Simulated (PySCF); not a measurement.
Gas-phase reaction: WO2F2 + 3 H2O = WO3 + 2 FO + 3 H2

Method: PySCF energies (xtb for GFN2) plus ideal-gas RRHO corrections (1 bar). † marks an energy on the PBE0/def2-TZVP geometry and frequencies; other levels use their own. Open shells (unrestricted): FO (multiplicity 2, electronic degeneracy 4); the rest are closed-shell singlets. GFN2 has no spin-polarisation term. Spin-orbit splitting is ignored; it lowers the true energy and changes the entropy of FO. W: scalar-relativistic def2 core potential, no spin-orbit coupling. WO2F2: computed as isolated molecules; such fragments, hydroxides, amides, oligomers or adducts are transient or little studied in the gas. The harmonic model lacks anharmonicity and excited electronic states, which grow with temperature; levels with a mode under 35 cm⁻¹ are left out. Warning, point group unlike the PBE0 one: WO2F2 (GFN2-xTB).

ΔH° and ΔS° at 298 K: BLYP/def2-TZVP† 1445 kJ, 227 J/K; GFN2-xTB 1798 kJ, 226 J/K; HF/def2-TZVP† 1526 kJ, 227 J/K; M06-2X/def2-TZVP† 1606 kJ, 227 J/K; PBE0/def2-QZVP† 1602 kJ, 227 J/K.

Question: With the heat capacities included, give log10 K (1 bar) at 800, 1400, 1800, 2000, 2500 K from BLYP/def2-TZVP†, GFN2-xTB, HF/def2-TZVP†, M06-2X/def2-TZVP†, PBE0/def2-QZVP†.

Answer: 
```csv
T (K),BLYP/def2-TZVP†,GFN2-xTB,HF/def2-TZVP†,M06-2X/def2-TZVP†,PBE0/def2-QZVP†
800,-82.1,-105.1,-87.3,-92.6,-92.3
1400,-41.2,-54.4,-44.2,-47.2,-47.1
1800,-29.0,-39.3,-31.4,-33.7,-33.6
2000,-24.8,-34.0,-26.9,-29.0,-28.9
2500,-17.1,-24.5,-18.8,-20.5,-20.4
```
